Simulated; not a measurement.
This concerns the energy of the free P(010) layer (cell A) over P (black phosphorus, Cmce). Reaction: 4 P (black phosphorus) → cell A. Negative: the products are lower in energy. The value is per atom of the right-hand side.

Cell A: a layer of P (black phosphorus, Cmce), 4 atoms, rectangular cell of 3.32 × 4.16 Å (13.8 Å²), symmetry Pmna within 0.02 Å, 2.2 Å thick under 16 Å of vacuum, in-plane vectors held at the crystal's; planes from bottom to top: P2 × 2; all atoms within 0.5 Å of the crystal's sites, in a cell too small to show a reconstruction; spin state with PBE: run without spin, k-point mesh 9×7×1.
```
P
1.0
    3.32323     0.00000     0.00000
    0.00000     4.15829     0.00000
    0.00000     0.00000    18.01936
P
4
Direct
  0.00000   0.07248   0.55973
  0.50000   0.42752   0.55973
  0.00000   0.92752   0.44027
  0.50000   0.57248   0.44027
```

Reference: P (black phosphorus, Cmce), 4 atoms in the cell, the relaxed perfect crystal repeated, atoms not moved again, k-point mesh 9×7×6 on the run's own vectors.

Computed with an electronic-structure code (plane waves, PAW), its PAW set soft_1, cutoff 420 eV, 500 eV for r2SCAN. The structures are at rest with PBE+D3(BJ), within the held lattices; other levels are single points on them. HSE06 runs on coarser k-point meshes, mended by the PBE difference between the two meshes. Neutral cells; Fermi-Dirac smearing of at most 0.05 eV in the solids, energies taken to zero width. The lattices are those relaxed with PBE+D3(BJ), so at other levels the solids can be strained, which adds to the spread. A dispersion term (D3(BJ), or D4 for r2SCAN) was computed beside these levels and is taken off wherever the name lacks it. Space groups of crystals are read within 0.01 Å. No zero-point or thermal terms. The state moves with the level: P (black phosphorus) is free of partly filled levels with HSE06 but metallic or partly filled with PBE.

Task: What is the computed value (PBE)?

Result: 9 meV/atom, for 4 P (black phosphorus) → cell A.

Task: List the value at the remaining levels and say how far they part.

Result: 
```json
[
 {"Method": "r2SCAN", "value (meV/atom)": "31", "less PBE": "22"},
 {"Method": "r2SCAN+D4", "value (meV/atom)": "93", "less PBE": "84"},
 {"Method": "HSE06", "value (meV/atom)": "10", "less PBE": "1"}
]
```

The levels shown span 84 meV/atom, from PBE (9) to r2SCAN+D4 (93).

The program is an electronic-structure code.
